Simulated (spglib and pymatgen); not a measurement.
Here is the system:

```xyz
24
Lattice="7.3981 0.0000 0.0000 0.0000 7.2134 0.0000 0.0000 0.0000 9.1079" Properties=species:S:1:pos:R:3 pbc="T T T"
Eu     4.5183     1.8033     0.3715
Eu     2.8799     5.4100     8.7364
Eu     6.5789     5.4100     4.9255
Eu     0.8192     1.8033     4.1825
Se     1.5619     1.8033     7.9108
Se     5.8362     5.4100     1.1971
Se     2.1372     5.4100     3.3568
Se     5.2610     1.8033     5.7511
Cl     3.3298     1.8033     2.9129
Cl     4.0683     5.4100     6.1950
Cl     0.3692     5.4100     7.4669
Cl     7.0289     1.8033     1.6411
O      6.3147     0.5395     5.1773
O      1.0835     6.6739     3.9306
O      4.7825     6.6739     0.6233
O      2.6156     0.5395     8.4846
O      2.6156     3.0672     8.4846
O      4.7825     4.1462     0.6233
O      1.0835     4.1462     3.9306
O      6.3147     3.0672     5.1773
O      1.8218     5.4100     1.6777
O      5.5763     1.8033     7.4302
O      1.8773     1.8033     6.2316
O      5.5208     5.4100     2.8763
```

**Question.** Find the space group, the conventional cell and the occupied Wyckoff positions.

**Answer.** Orthorhombic, point group mmm, Pearson symbol oP24; the primitive cell holds 24 atoms. Sites, in one of the equivalent choices of origin:

Space group Pnma (No. 62); a = 7.3981 Å, b = 7.2134 Å, c = 9.1079 Å, α = β = γ = 90.00°

```json
[
 {"atom": "Eu", "site": "4c", "symmetry": ".m.", "x": "0.1107", "y": "0.2500", "z": "0.4592"},
 {"atom": "Se", "site": "4c", "symmetry": ".m.", "x": "0.2111", "y": "0.2500", "z": "0.8686"},
 {"atom": "Cl", "site": "4c", "symmetry": ".m.", "x": "0.4501", "y": "0.2500", "z": "0.3198"},
 {"atom": "O", "site": "8d", "symmetry": "1", "x": "0.1464", "y": "0.5748", "z": "0.4316"},
 {"atom": "O", "site": "4c", "symmetry": ".m.", "x": "0.2462", "y": "0.7500", "z": "0.1842"}
]
```

Structure: Materials Project mp-639138, relaxed with DFT. Worked out with spglib and pymatgen to 0.01 Å.
